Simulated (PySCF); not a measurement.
Gas-phase reaction: SnH2 + H2 + C4H8 (cis-2-butene) ⇌ Sn(CH3)4

Method: PySCF energies (xtb for GFN2) plus ideal-gas RRHO corrections (1 bar). S°(298 K) at PBE0/def2-TZVP differs from the NASA 1993 table for C4H8 (cis-2-butene) (-6 J/mol/K); whether the harmonic model or the table's entry is off was not settled. † marks an energy on the PBE0/def2-TZVP geometry and frequencies; other levels use their own. CCSD(T) freezes the core. All species are closed-shell singlets. B3LYP is the form with VWN-RPA correlation. Sn: scalar-relativistic def2 core potential, no spin-orbit coupling. SnH2: computed as isolated molecules; such fragments, hydroxides, amides, oligomers or adducts are transient or little studied in the gas. CCSD(T) isn't extrapolated to the basis-set limit. The harmonic model lacks anharmonicity and excited electronic states, which grow with temperature; levels with a mode under 35 cm⁻¹ are left out. Internal rotation in C4H8 (cis-2-butene), Sn(CH3)4 is treated as a harmonic vibration of one conformer, which makes the entropy rough.

ΔH° and ΔS° at 298 K: B3LYP/def2-TZVP† -200 kJ, -245 J/K; BLYP/def2-TZVP† -175 kJ, -245 J/K; CCSD(T)/def2-SVP† -206 kJ, -245 J/K; GFN2-xTB 61 kJ, -243 J/K.

Task: With the heat capacities included, give log10 K (1 bar) at 500, 800, 1000, 1400, 1800 K from B3LYP/def2-TZVP†, BLYP/def2-TZVP†, CCSD(T)/def2-SVP†, GFN2-xTB.

Result: 
```json
[
 {"T (K)": "500", "B3LYP/def2-TZVP†": "8.1", "BLYP/def2-TZVP†": "5.6", "CCSD(T)/def2-SVP†": "8.8", "GFN2-xTB": "-19.1"},
 {"T (K)": "800", "B3LYP/def2-TZVP†": "0.5", "BLYP/def2-TZVP†": "-1.1", "CCSD(T)/def2-SVP†": "0.9", "GFN2-xTB": "-16.5"},
 {"T (K)": "1000", "B3LYP/def2-TZVP†": "-2.0", "BLYP/def2-TZVP†": "-3.3", "CCSD(T)/def2-SVP†": "-1.7", "GFN2-xTB": "-15.6"},
 {"T (K)": "1400", "B3LYP/def2-TZVP†": "-4.8", "BLYP/def2-TZVP†": "-5.7", "CCSD(T)/def2-SVP†": "-4.5", "GFN2-xTB": "-14.5"},
 {"T (K)": "1800", "B3LYP/def2-TZVP†": "-6.3", "BLYP/def2-TZVP†": "-7.0", "CCSD(T)/def2-SVP†": "-6.1", "GFN2-xTB": "-13.9"}
]
```
